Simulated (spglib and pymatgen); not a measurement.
# Pr$_{4}$CdPd structure problem

A powder of Pr$_{4}$CdPd is cubic.

Simulated powder pattern, Cu Kα, λ = 1.54184 Å (kinematic, ideal powder, no thermal factors, no anomalous dispersion; the 18 strongest lines at most, above 1 %, up to 2θ = 90°):

```csv
2θ (°),I/Imax (%)
27.29,20
30.75,46
32.67,100
35.65,33
37.35,7.8
45.47,5.6
49.13,7.9
52.59,8.4
54.67,43
55.90,14
59.08,3.5
65.16,15
67.00,6.7
68.09,9.1
71.31,4.7
81.00,7.4
82.02,13
83.71,13
```

Q: What lattice and cell parameters give these lines?

A: Centring F, a = b = c = 14.2445 Å, α = β = γ = 90.00°. Lines: 27.29° (331), 30.75° (422), 32.67° (511)+(333), 35.65° (440), 37.35° (531), 45.47° (711)+(551), 49.13° (731)+(553), 52.59° (733), 54.67° (660)+(822), 55.90° (555)+(751), 59.08° (911)+(753), 65.16° (933)+(755), 67.00° (10 2 0)+(862), 68.09° (951)+(773), 71.31° (10 4 0)+(864), 81.00° (884)+(12 0 0), 82.02° (11 5 1)+(777), 83.71° (10 6 4)+(12 2 2). The structure behind the pattern has space group F-43m (No. 216); the lines alone need not fix it.

Structure: Materials Project mp-1209682, relaxed with DFT. Analysis: spglib and pymatgen, 0.01 Å.
